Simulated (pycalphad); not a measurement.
CALPHAD calculation (pycalphad, COST 507 light-alloy database (1999)), 1 atm. No gas phase is included, though pure Ti would boil below 3577 °C. These are 1990s assessments: newer ones move some temperatures and phases. Diffusion is slow at the low end, where real alloys seldom reach equilibrium.

Molar enthalpy of W-0.2438Ti (wt.%) in equilibrium (SER reference):

| T (°C) | H (kJ/mol) | phases |
|---|---|---|
| 3577 | 177.59 | liquid |
| 3477 | 172.19 | liquid |
| 3377 | 118.18 | bcc + liquid |
| 3277 | 109.31 | bcc |
| 3177 | 104.33 | bcc |
| 2977 | 94.90 | bcc |
| 2777 | 86.10 | bcc |
| 2577 | 77.86 | bcc |
| 2377 | 70.12 | bcc |
| 2177 | 62.80 | bcc |
| 1977 | 55.86 | bcc |
| 1777 | 49.24 | bcc |
| 1577 | 42.89 | bcc |
| 1377 | 36.79 | bcc |
| 1177 | 30.89 | bcc |
| 977 | 25.17 | bcc |
| 777 | 19.60 | bcc |
| 577 | 14.18 | bcc |
| 377 | 8.89 | bcc |

Cooling from 3477 °C to 3277 °C, across the freezing range, releases 62.9 kJ/mol, or 344 J/g. The slope is 54 J/(mol K) in the liquid and 50 J/(mol K) just below the solidus, where it includes any heat of precipitation. Liquidus 3407 °C, solidus 3368 °C. Changes were sought between steps of 100 K, so a narrower field can be missed.
